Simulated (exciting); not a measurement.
NaGeN, space group P6_3mc, Na K edge of atom 3, with nearest neighbours 3 N at 2.49 Å, 6 Na at 3.11 Å, 3 Ge at 3.16 Å and 3 Ge at 3.21 Å (site symmetry 3m); the tensor is averaged over the atoms equivalent by symmetry. Method: exciting, all-electron LAPW+lo, LDA, exchange and screened direct term (singlet BSE), 6×6×1 shifted k points, 31 conduction bands, |G+q| up to 3 bohr⁻¹, full RPA screening with nempty = 59, Lorentzian half width 0.45 eV.

```
Ge Na N
1.0
     3.10533    0.00000    0.00000
    -1.55267    2.68930    0.00000
     0.00000    0.00000   10.52186
Ge Na N
2 2 2
Direct
  0.00000 0.00000 0.00089
  0.00000 0.00000 0.50089
  0.33333 0.66667 0.25379
  0.66667 0.33333 0.75379
  0.66667 0.33333 0.08996
  0.33333 0.66667 0.58996
```

Energy from the Kohn–Sham onset, core level to the lowest empty state found on the meshes used; scaled to the maximum of the polarisation mean:

| E (eV) | curve 1 | curve 2 |
| --- | --- | --- |
| -3.5 | 0.03 | 0.02 |
| -3.0 | 0.03 | 0.03 |
| -2.5 | 0.04 | 0.04 |
| -2.0 | 0.05 | 0.05 |
| -1.5 | 0.07 | 0.07 |
| -1.0 | 0.11 | 0.12 |
| -0.5 | 0.21 | 0.26 |
| 0.0 | 0.48 | 0.48 |
| 0.5 | 0.74 | 0.47 |
| 1.0 | 0.70 | 0.43 |
| 1.5 | 0.70 | 0.35 |
| 2.0 | 0.82 | 0.35 |
| 2.5 | 1.23 | 0.53 |
| 3.0 | 0.79 | 0.70 |
| 3.5 | 0.71 | 0.51 |
| 4.0 | 0.86 | 0.55 |
| 4.5 | 0.63 | 0.68 |
| 5.0 | 0.51 | 0.55 |
| 5.5 | 0.51 | 0.57 |
| 6.0 | 0.46 | 0.64 |
| 6.5 | 0.52 | 0.82 |
| 7.0 | 0.43 | 0.88 |
| 7.5 | 0.32 | 0.88 |
| 8.0 | 0.33 | 1.10 |
| 8.5 | 0.46 | 1.16 |
| 9.0 | 0.43 | 1.07 |
| 9.5 | 0.33 | 1.10 |
| 10.0 | 0.40 | 1.43 |
| 10.5 | 0.75 | 0.93 |
| 11.0 | 0.93 | 0.55 |
| 11.5 | 0.85 | 0.45 |
| 12.0 | 0.75 | 0.28 |
| 12.5 | 0.79 | 0.21 |
| 13.0 | 0.65 | 0.22 |
| 13.5 | 0.40 | 0.25 |
| 14.0 | 0.32 | 0.27 |
| 14.5 | 0.31 | 0.29 |
| 15.0 | 0.24 | 0.24 |
| 15.5 | 0.19 | 0.23 |
| 16.0 | 0.20 | 0.24 |
| 16.5 | 0.23 | 0.28 |
| 17.0 | 0.26 | 0.38 |

The curves are the diagonal elements of Im ε for ε ∥ c and ⊥ c. Which is which?

Curve 1: ε ⊥ c, maxima 2.5 eV (1.23), 4.0 eV (0.86) and 10.8 eV (0.96); 4 lower ones aren't listed. Curve 2: ε ∥ c, maxima 2.9 eV (0.71), 8.5 eV (1.16) and 10.0 eV (1.43); 3 lower ones aren't listed. A K edge probes the empty p states along ε, which follow the bonds' lengths and directions.

Measured cost of this study's runs, whether or not they are used above (exciting, LDA, LAPW, NaGeN, 6 atoms, k-mesh 6×6×1), all on 4 MPI ranks of Intel Xeon at 2.70GHz, shared host:

| run | empty bands | runs | wall time |
| --- | --- | --- | --- |
| SCF | – | 2 | 64 to 66 s each |
| core-level BSE | 31 | 1 | 17 min |

Each time is that of one step. Some steps read the files of earlier runs, which need not all be listed here.

[Banner, clock and machine lines of the logs are left out without a mark of their own.]

[Logs are printed without paths, hosts, clocks, repeated set-up lines and the standing remarks that a program may print on its own settings, such as how far it seeks lower states.]

[Hosts, paths, dates, database ids (printed as entryN), source tags and the programs' standing remarks are cut or masked in the printed files.]
